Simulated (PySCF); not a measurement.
Level of theory: CAM-B3LYP-D3(BJ)/def2-TZVP run with PySCF. All species are isolated molecules in the gas phase. 

Reference species (SMILES): `C=[SiH2]` (neutral, multiplicity 1).

```
Quantity                                   Result
---------------------------------------  --------
hole reorganisation energy (four-point)  0.316 eV
LUMO                                     -0.14 eV
```

Changed species: `[SiH2]=[SiH2]`.

Problem. What does the change do to the hole reorganisation energy (four-point) and LUMO?

Solution. the hole reorganisation energy (four-point) drops by 0.035 eV, to 0.281 eV; the LUMO falls by 0.66 eV, to -0.80 eV.
